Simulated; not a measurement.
**Converging shifted k-point meshes: Ba2PCl (R3m, 4 atoms in the cell)**

```yaml
crystal:
  lattice:
    - [2.34761, 1.35539, 7.59806]
    - [-2.34761, 1.35539, 7.59806]
    - [0.00000, -2.71079, 7.59806]
  atoms:
    - { symbol: Ba, position: [0.76079, 0.76079, 0.76079] }
    - { symbol: Ba, position: [0.24140, 0.24140, 0.24140] }
    - { symbol: P, position: [0.50000, 0.50000, 0.50000] }
    - { symbol: Cl, position: [0.00000, 0.00000, 0.00000] }
```

Method of the run: LDA (PW92), default PAW files made with PBE (plane waves).

Base settings: basis.ecutwfc = 30.9 Ry; kpoints.mp_grid.grid = 6 6 6; hamiltonian.xc = lda; hamiltonian.pseudopotentials = {kind: paw} (the program's default PAW files); scf.occupations.method = fixed.

In this ladder: kpoints.mp_grid.shift = 0.5 0.5 0.5.

Shifted meshes do not hold Γ, so a gap read on them misses any band edge there.

Only quantities that move along the ladder and can be compared are tabulated.

The count of work is k-points × plane waves × bands × iterations; it is no time. Core times come from one kind of shared machine, to one figure; runs under 30 s give none.

The starting cell comes from a database of computed structures (which also holds hypothetical and non-ambient phases and stackings), without a prior relaxation at this level. Its lattice was rescaled by up to half a per cent. One atom was moved a little off its site on purpose. The program's pressure includes its estimate of the finite-basis (Pulay) stress.

```tsv
kpoints.mp_grid.grid	free energy less the last step's (meV/atom)	pressure (GPa)	largest difference of a force vector from the last step's (eV/Å)	gap on the mesh (eV)	count of work / last	core time / last (rough)
2 2 2	24.50	-3.14	0.126	1.440	0.0035	–
3 3 3	7.00	-2.94	0.044	1.416	0.011	–
4 4 4	1.05	-2.96	0.015	1.231	0.018	–
5 5 5	0.26	-2.96	0.004	1.250	0.033	–
6 6 6	0.08	-2.96	0.001	1.186	0.049	–
7 7 7	0.02	-2.96	0.000	1.200	0.077	–
8 8 8	0.01	-2.96	0.000	1.169	0.11	–
9 9 9	0.00	-2.96	0.000	1.179	0.15	–
10 10 10	0.00	-2.96	0.000	1.161	0.19	–
11 11 11	0.00	-2.96	0.000	1.169	0.26	–
12 12 12	0.00	-2.96	0.000	1.157	0.32	0.3
13 13 13	0.00	-2.96	0.000	1.162	0.41	0.6
15 15 15	0.00	-2.96	0.000	1.159	0.60	0.6
16 16 16	0.00	-2.96	0.000	1.153	0.72	0.7
18 18 18	0.00	-2.96	0.000	1.151	1.0	1
```

Coarsest kpoints.mp_grid.grid that holds the free energy within 5 meV/atom of the last step, with all finer ones: 4 4 4, at 0.018 of the last step's count of work; the step before is off by 7.0 meV/atom.

Coarsest kpoints.mp_grid.grid that holds the pressure within 0.1 GPa of the last step, with all finer ones: 3 3 3, at 0.011 of the last step's count of work; the step before is off by 0.17 GPa.

Coarsest kpoints.mp_grid.grid that holds the forces within 0.005 eV/Å of the last step, with all finer ones: 5 5 5, at 0.033 of the last step's count of work; the step before is off by 0.015 eV/Å.

The gap on the mesh jumps up and down from mesh to mesh; it is no smooth measure of convergence.

Keys are those of the program.
